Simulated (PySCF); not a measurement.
Series CXY, Y = H, computed as singlets and as triplets. Gas-phase values, no solvent. One relaxed conformer stands for each flexible species; it need not be the lowest. Strings in code marks are SMILES.

A: X = amino, multiplicity 3 (`N[CH]` (excited triplet))
B: X = methyl, multiplicity 3 (`C[CH]` (lower triplet))
C: X = hydroxy, multiplicity 3 (`O[CH]` (excited triplet; H–C–O–H torsion 102°))

Problem. Rank these by highest occupied spin orbital (lowest first), as PBE0-D3(BJ)/def2-TZVP (PySCF) gives it.

Solution. B (-6.10 eV), C (-5.97 eV), A (-5.72 eV)
